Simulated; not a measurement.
## Boron (R-3m, 12 atoms a cell): the dielectric response by several routes

Wanted: ε∞ of Boron (R-3m, 12 atoms a cell) from perturbation theory, a sum over states and the RPA step of G0W0, with cost.

Main program and level: unnamed code; linear response on LDA, plane waves, PAW.

## Step 1: The structure

The structure is trigonal, space group R-3m (No. 166). The conventional cell has a = 4.918 Å, b = 4.918 Å, c = 12.581 Å, α = 90.00°, β = 90.00°, γ = 120.00°. Nearest to B lie 6 B at 1.67 to 1.81 Å. Nearest to B lie 5 B at 1.79 to 1.81 Å.

The cell and positions come from the Crystallography Open Database and are kept as given unless a step says otherwise. The default PAW set here is soft_2. Its files were made with PBE.

## Step 2: Response to a homogeneous field

The response to a uniform field gives ε∞, a yardstick for the screening that GW builds on its mesh.

This step: dielectric response by perturbation theory, LDA, plane waves, PAW.

File input.yaml:

```yaml
crystal:
  lattice:
    - [2.45895, 1.4196754444, 4.1935]
    - [-2.45895, 1.4196754444, 4.1935]
    - [0.0, -2.8393508888, 4.1935]
  atoms:
    - { symbol: B, position: [0.01019, 0.65361, 0.01019] }
    - { symbol: B, position: [0.01019, 0.01019, 0.65361] }
    - { symbol: B, position: [0.65361, 0.01019, 0.01019] }
    - { symbol: B, position: [0.98981, 0.34639, 0.98981] }
    - { symbol: B, position: [0.34639, 0.98981, 0.98981] }
    - { symbol: B, position: [0.98981, 0.98981, 0.34639] }
    - { symbol: B, position: [0.22118, 0.6306, 0.22118] }
    - { symbol: B, position: [0.22118, 0.22118, 0.6306] }
    - { symbol: B, position: [0.6306, 0.22118, 0.22118] }
    - { symbol: B, position: [0.77882, 0.3694, 0.77882] }
    - { symbol: B, position: [0.3694, 0.77882, 0.77882] }
    - { symbol: B, position: [0.77882, 0.77882, 0.3694] }
kpoints:
  mp_grid: { grid: [6, 6, 6] }
hamiltonian:
  xc: lda
scf:
  occupations: { method: fixed }
dielectric: {}
```

Command:

```bash
$ dft run input.yaml --threads 3 --pin off --max-ram 64512MiB --backend cuda --events-out ev --progress --plain --runs-dir out --devices 1 --max-vram 24GiB  # rebuilt from the run's record
```

Numbers of over 12 decimals in the logs are rounded to 6 here.

What it wrote:

```text
GPUs: using 1 of 1 available (devices: 1).
Engine: dft, x86_64-unknown-linux-gnu
Pseudopotentials: kind: paw
Pseudopotential: B, paw, valence charge 3, recommended cutoff 420 eV (normal), B.paw
Functional definition: SPW92
  exchange = slater_x
  correlation = pw_c
device memory: the entry about to start is reckoned to put 3.2 GiB on a device that reports 68.8 GiB free (of which the cap on the GPU budget leaves the run 24.0 GiB)
GPU FFT provider: cuFFT
GPU libraries: cuBLAS 13.8.2, cuFFT 12.4.0, cuSOLVER 12.3.4
Crystal: 12 atoms, lattice volume = 87.835 Å³
Basis set: ecut = 420 eV, 1731 PW (Γ), exchange–correlation on 72×72×72 points (8 copies of the dense FFT grid, shifted against one another)
Bands: 30, of which v1, the nominal top of the filled ones, is band 18 counted from 1 (17 counted from 0)
Symmetry: 12 space group operations
k-points: 68 of 216 (irreducible under 2 space group operations, time reversal used)
Non-local potential: B, projectors of the file, l = 0: 2, l = 1: 2, l = 2: 1
PAW form: soft (Blöchl's): semilocal exchange-correlation on the pseudo side does not see the compensation charge
PAW frozen core: B, regenerated for the run's functional, and the local potential with it (the file was generated under x = pbe(κ = 0.804, μ = 0.219515), c = pbe(β = 0.066725))
PAW one-centre angular grid: B, 110 points (default); XC on 64 Gauss nodes
Initial density: superposition of atomic densities (neutral atoms: chi_scale 0, normalization atom), corrected by the library's trained network
Initial wavefunctions: pseudopotential atomic-orbital guess
GPU buffer pool allocated for 46656 grid points (all kernels)
GPU transforms: local potential and band sums: pruned to the plane-wave sphere, on 36×36×36
Functional: x = slater, c = lda
SCF iter   1: F=—  HF=-1797.162779 eV  |F-HF|=—  |Δ(HF+E_count)|=         —  Δρ=7.51e-3  dr2=3.98e-2  ethr=1.77e-3  ⟨swp⟩=4.5  Hψ=9315  notcnv=0  defer=660
preconditioner: auto → none  [insulator: Δε(μ)=1.525 eV  Ē_g=12.212 eV  n_scr=14 (ndim 8)  ℏωp=23.8 eV  f_vac=0.000  ε∞_Penn≈4.8]
SCF iter   2: F=—  HF=-1797.147116 eV  |F-HF|=—  |Δ(HF+E_count)|=   1.57e-2  Δρ=3.25e-3  dr2=4.99e-3  ethr=1.11e-4  ⟨swp⟩=2.3  Hψ=3648  notcnv=0  defer=676
SCF iter   3: F=—  HF=-1797.145467 eV  |F-HF|=—  |Δ(HF+E_count)|=   1.65e-3  Δρ=7.75e-4  dr2=7.47e-4  ethr=1.38e-5  ⟨swp⟩=2.0  Hψ=2938  notcnv=0  defer=676
SCF iter   4: F=—  HF=-1797.145243 eV  |F-HF|=—  |Δ(HF+E_count)|=   2.24e-4  Δρ=3.12e-4  dr2=6.65e-5  ethr=2.08e-6  ⟨swp⟩=2.0  Hψ=2695  notcnv=0  defer=676
SCF iter   5: F=—  HF=-1797.145263 eV  |F-HF|=—  |Δ(HF+E_count)|=   1.94e-5  Δρ=8.47e-5  dr2=5.46e-6  ethr=1.85e-7  ⟨swp⟩=2.0  Hψ=2579  notcnv=0  defer=638
SCF iter   6: F=—  HF=-1797.145270 eV  |F-HF|=—  |Δ(HF+E_count)|=   7.40e-6  Δρ=1.26e-5  dr2=6.42e-8  ethr=1.52e-8  ⟨swp⟩=2.4  Hψ=3068  notcnv=0  defer=585
SCF iter   7: F=—  HF=-1797.145270 eV  |F-HF|=—  |Δ(HF+E_count)|=   5.47e-9  Δρ=2.33e-6  dr2=2.32e-9  ethr=1.78e-10  ⟨swp⟩=2.3  Hψ=2756  notcnv=0  defer=585
SCF iter   8: F=-1797.145270 eV  HF=-1797.145270 eV  |F-HF|=1.14e-12  |Δ(HF+E_count)|=  3.19e-10  Δρ=2.07e-7  dr2=1.62e-11  ethr=1.00e-12  ⟨swp⟩=8.2  Hψ=10386  notcnv=0
SCF 1 converged in 8 iterations: F = -1797.145270 eV  dr2 = 1.62e-11
  greatest PAW one-centre occupation: 0.540 electrons in one spin orbital (limit 2), on the B atom at site 5 (counted from 0), in its partial waves of l = 0
the response reads at least the filled bands of the reference SCF and the lowest empty band at each k-point, and that SCF's band table does not vouch for those bands. The notice of the band table in this run's record says why
device memory: the entry about to start is reckoned to put 0.4 GiB on a device that reports 68.5 GiB free (of which the cap on the GPU budget leaves the run 23.9 GiB)
NSCF: frozen V_eff on 1 k-points
device memory: the entry about to start is reckoned to put 0.4 GiB on a device that reports 68.4 GiB free (of which the cap on the GPU budget leaves the run 23.9 GiB)
NSCF: frozen V_eff on 1 k-points
device memory: the entry about to start is reckoned to put 0.4 GiB on a device that reports 68.2 GiB free (of which the cap on the GPU budget leaves the run 23.9 GiB)
NSCF: frozen V_eff on 1 k-points
device memory: the entry about to start is reckoned to put 0.4 GiB on a device that reports 68.3 GiB free (of which the cap on the GPU budget leaves the run 23.9 GiB)
NSCF: frozen V_eff on 1 k-points
device memory: the entry about to start is reckoned to put 0.4 GiB on a device that reports 68.3 GiB free (of which the cap on the GPU budget leaves the run 23.9 GiB)
NSCF: frozen V_eff on 1 k-points
device memory: the entry about to start is reckoned to put 0.1 GiB (of the 0.1 GiB reckoned in all, the device holds 0.1 GiB already) on a device that reports 68.3 GiB free (of which the cap on the GPU budget leaves the run 23.9 GiB)
device memory: the entry about to start is reckoned to put 1.6 GiB (of the 1.7 GiB reckoned in all, the device holds 0.1 GiB already) on a device that reports 68.3 GiB free (of which the cap on the GPU budget leaves the run 23.9 GiB)
DFPT response loops at Γ: preconditioner auto → none (the input reference at scf.mixing.eps_inf says where Resta's filter doesn't serve); β = 0.50; Broyden in place of MSR1
── the response to a field inside a basis, on 6×6×6 k-points: an SCF that follows is theirs, and a resumed run solves both again ──
device memory: the entry about to start is reckoned to put 0.2 GiB on a device that reports 70.0 GiB free (of which the cap on the GPU budget leaves the run 23.9 GiB)
GPU FFT provider: cuFFT
GPU libraries: cuBLAS 13.8.2, cuFFT 12.4.0, cuSOLVER 12.3.4
Bands: 19, of which v1, the nominal top of the filled ones, is band 18 counted from 1 (17 counted from 0)
k-points: 28 of 216
Initial density: handed on by an earlier stage of this run
Initial wavefunctions: pseudopotential atomic-orbital guess (no wavefunctions were taken with the density)
GPU buffer pool allocated for 46656 grid points (all kernels)
GPU transforms: band sums: pruned to the plane-wave sphere, on 36×36×36
Eigensolver: Dense (28 Hₖ)
SCF iter   1: F=—  HF=-1797.136617 eV  |F-HF|=—  |Δ(HF+E_count)|=         —  Δρ=1.65e-4  dr2=4.24e-6  ethr=1.00e-1
preconditioner: auto → none  [insulator: Δε(μ)=1.474 eV  Ē_g=8.295 eV  n_scr=14 (ndim 8)  ℏωp=23.8 eV  f_vac=0.000  ε∞_Penn≈9.2]
SCF iter   2: F=—  HF=-1797.136620 eV  |F-HF|=—  |Δ(HF+E_count)|=   3.19e-6  Δρ=8.26e-5  dr2=1.04e-6  ethr=1.18e-8
SCF iter   3: F=-1797.136621 eV  HF=-1797.136621 eV  |F-HF|=3.93e-8  |Δ(HF+E_count)|=   1.11e-6  Δρ=4.53e-6  dr2=4.64e-8  ethr=2.89e-9
SCF 1 converged in 3 iterations: F = -1797.136621 eV  dr2 = 4.64e-8
  greatest PAW one-centre occupation: 0.540 electrons in one spin orbital (limit 2), on the B atom at site 4 (counted from 0), in its partial waves of l = 0
device memory: the entry about to start is reckoned to put 0.1 GiB on a device that reports 69.8 GiB free (of which the cap on the GPU budget leaves the run 23.9 GiB)
device memory: the entry about to start is reckoned to put 1.8 GiB on a device that reports 69.6 GiB free (of which the cap on the GPU budget leaves the run 23.8 GiB)
DFPT response loops at Γ: mixed as the last ones told, above
SCF converged after 8 iterations
Free energy (F): -1797.145270 eV
Harris-Foulkes:  -1797.145270 eV  (|F-HF|=1.14e-12)
Internal energy: -1797.145270 eV  (E = F + TS)
E sigma→0 (E₀):  -1797.145270 eV
Fermi energy:    8.727119 eV
--- Per-component energies (eV) ---
  E_band       = 84.771375
  E_kinetic    = 597.203168
  E_local      = -377.961135  (includes V_loc(G=0)·N_el)
  E_nonlocal   = 141.733467
  E_hartree    = 110.752534
  E_xc         = -386.397831
  E_vxc        = -460.095798  (∫ρ·V_xc dr)
  E_paw        = -871.047414  (= ΣΔE_a)
  E_vpaw       = -37.613360  (= ΣTr[D̂ρ^β])
  E_aug_tail   = -0.000041  (compensation charges beyond the density's cutoff)
  E_ewald      = -1011.978030
  E_core_change = 0.550011  (= ΣΔE_core)
  E_smearing   = -0.000000  (= −TS)
  E_closure    = -0.000000  (closes the sum)
  Σ components = -1797.145270   (vs F -1797.145270, Δ=0.00e0)
--- Band table (eV; the first three rows and the last of 68) ---
  k-point 0: bands = [... 14 lower, 7.3692, 7.9075, 7.9075, 8.3724, 10.1693, 13.1980, 13.1980, 13.4093, ... 8 higher]
  k-point 1: bands = [... 14 lower, 7.0630, 7.4286, 7.5312, 8.0558, 10.4283, 12.1965, 12.6575, 13.9414, ... 8 higher]
  k-point 2: bands = [... 14 lower, 6.2713, 6.4067, 6.7314, 8.1242, 10.7753, 12.3488, 12.5420, 13.0493, ... 8 higher]
  k-point 67: bands = [... 14 lower, 5.8057, 6.9001, 6.9001, 8.7271, 11.3283, 11.4821, 11.4821, 13.5854, ... 8 higher]
--- Dielectric response (ions clamped): 3 representative field directions + reference, inside a basis on a mesh of 216 k-points (Σ response iterations 12) ---
  ε∞ (high-frequency dielectric tensor):
       10.215493    -0.000000     0.000000
        0.000000    10.215493     0.000000
        0.000000     0.000000     7.645903
  Born effective charges Z* (e; rows j = field, columns β = displacement):
    site 0:
        -0.25213   -0.03811   -0.02388
        -0.03811   -0.29614    0.01379
        -0.27241    0.15728    0.04585
    site 1:
        -0.31814   -0.00000    0.00000
         0.00000   -0.23012   -0.02758
         0.00000   -0.31455    0.04585
    site 2:
        -0.25213    0.03811    0.02388
         0.03811   -0.29614    0.01379
         0.27241    0.15728    0.04585
    site 3:
        -0.25213   -0.03811   -0.02388
        -0.03811   -0.29614    0.01379
        -0.27241    0.15728    0.04585
    site 4:
        -0.25213    0.03811    0.02388
         0.03811   -0.29614    0.01379
         0.27241    0.15728    0.04585
    site 5:
        -0.31814   -0.00000    0.00000
         0.00000   -0.23012   -0.02758
         0.00000   -0.31455    0.04585
    site 6:
         0.46769   -0.33524    0.02838
        -0.33524    0.08058   -0.01638
        -0.05306    0.03063   -0.04585
    site 7:
        -0.11297    0.00000    0.00000
         0.00000    0.66124    0.03277
         0.00000   -0.06127   -0.04585
    site 8:
         0.46769    0.33524   -0.02838
         0.33524    0.08058   -0.01638
         0.05306    0.03063   -0.04585
    site 9:
         0.46769   -0.33524    0.02838
        -0.33524    0.08058   -0.01638
        -0.05306    0.03063   -0.04585
    site 10:
         0.46769    0.33524   -0.02838
         0.33524    0.08058   -0.01638
         0.05306    0.03063   -0.04585
    site 11:
        -0.11297    0.00000    0.00000
         0.00000    0.66124    0.03277
         0.00000   -0.06127   -0.04585
  Z* charge neutrality: 8.767e-3 e pre-enforcement
  solved inside a basis spanned on kpoints, on 6×6×6 k-points, its susceptibility summed on 10×10×10: ε∞ is read to err by 4.0e-2, Z* by 5.1e-3 e (field_mesh: kpoints solves on kpoints); Z* is corrected for what the basis lacks
```

Elapsed: 16 s, on 1 × NVIDIA H100 80GB HBM3 (shared by 3 runs) with 3 threads of AMD EPYC 7R13 (Zen 3), shared host; peak memory 1.6 GiB.

The column dr2 measures how far the density is from self-consistency, as an energy; F and HF (Harris–Foulkes) agree once it is small.

Numbers from this step:

- stated error of ε∞: 0.04

One over ε∞ averages 0.11, well under the quarter of exact exchange in PBE0, which by this rule of thumb may open the gap too far.

High-frequency dielectric tensor:

```
10.22  0.00  0.00
 0.00 10.22  0.00
 0.00  0.00  7.65
```

Born effective charge (e), principal values of the symmetric part by kind of site:

```csv
atom,atoms with these values,low,middle,high,mean
B1,6,-0.3181,-0.3119,0.1276,-0.1675
B7,6,-0.1130,-0.0461,0.6615,0.1675
```

In full for B1:

```
-0.2521 -0.0381 -0.0239
-0.0381 -0.2961  0.0138
-0.2724  0.1573  0.0459
```

## Step 3: Independent-particle spectrum

The independent-particle spectrum shows where the oscillator strength lies, before excitons and local fields.

This step: independent-particle optics on LDA, plane waves, PAW.

Edit input.yaml of step 2 so:

```diff
@@ -24,2 +24,4 @@
   occupations: { method: fixed }
-dielectric: {}
+  n_extra_bands: 60
+output:
+  optics: { e_range: [0, 25], de: 0.1, sigma: 0.2 }
```

What it wrote:

```text
[...]
GPUs: using 1 of 1 available (devices: 1).
[...]
GPU FFT provider: cuFFT
GPU libraries: cuBLAS 13.8.2, cuFFT 12.4.0, cuSOLVER 12.3.4
Crystal: 12 atoms, lattice volume = 87.835 Å³
Basis set: ecut = 420 eV, 1731 PW (Γ)
Bands: 78, of which v1, the nominal top of the filled ones, is band 18 counted from 1 (17 counted from 0)
Symmetry: 12 space group operations
[...]
k-points: 32 of 216
[...]
GPU buffer pool allocated for 46656 grid points (all kernels)
[...]
SCF iter   1: F=—  HF=-1797.163160 eV  |F-HF|=—  |Δ(HF+E_count)|=         —  Δρ=7.55e-3  dr2=4.07e-2  ethr=1.77e-3  ⟨swp⟩=4.3  Hψ=9002  notcnv=0  defer=1785
[...]
SCF iter   9: F=-1797.145269 eV  HF=-1797.145269 eV  |F-HF|=2.27e-13  |Δ(HF+E_count)|=  9.32e-12  Δρ=2.68e-8  dr2=4.75e-13  ethr=1.00e-12  ⟨swp⟩=11.5  Hψ=18258  notcnv=0
SCF 1 converged in 9 iterations: F = -1797.145269 eV  dr2 = 4.75e-13
[...]
Optics k sum: 0 of 32 k-points
Optics k sum: 2 of 32 k-points
[...]
Optics k sum: 32 of 32 k-points
[...]
SCF converged after 9 iterations
Free energy (F): -1797.145269 eV
[...]
Internal energy: -1797.145269 eV  (E = F + TS)
E sigma→0 (E₀):  -1797.145269 eV
Fermi energy:    8.727118 eV
[...]
--- Band table (eV; the first three rows and the last of 32) ---
  k-point 0: bands = [... 14 lower, 7.3692, 7.9075, 7.9075, 8.3724, 10.1693, 13.1980, 13.1980, 13.4093, ... 56 higher]
  k-point 1: bands = [... 14 lower, 7.0630, 7.4286, 7.5312, 8.0558, 10.4283, 12.1965, 12.6575, 13.9414, ... 56 higher]
  k-point 2: bands = [... 14 lower, 6.2713, 6.4067, 6.7314, 8.1242, 10.7753, 12.3488, 12.5420, 13.0493, ... 56 higher]
  k-point 31: bands = [... 14 lower, 5.8057, 6.9001, 6.9001, 8.7271, 11.3283, 11.4821, 11.4821, 13.5854, ... 56 higher]
```

It took 29 s on 1 × NVIDIA H100 80GB HBM3 (shared by 3 runs) with 3 threads; peak memory 1.5 GiB; 56 s of CPU time.

This step gave:

- ε∞ without local fields (xx, yy, zz): 10.77, 10.77, 8.238
- electrons in the f-sum (xx, yy, zz): 33.03, 33.03, 33.32
- bands in the explicit sum (the static value is completed to all bands): 78

The sum gives ε∞ = 10.77 and 8.24 without local fields.

[end of part 1 of 2]

[Paths, hosts, dates, memory and timing lines, banners, echoed tables and standing remarks are left out of the program output.]

[Logs are printed without paths, hosts, clocks, repeated set-up lines and the standing remarks that a program may print on its own settings, such as how far it seeks lower states.]

[Runs of the session that timed out or met a known fault of the program may be left out.]

[Cells called generated may have been cut or substituted from an entry of the Crystallography Open Database or the Materials Project.]

[Hosts, paths, dates, database ids (printed as entryN), source tags and the programs' standing remarks are cut or masked in the printed files.]
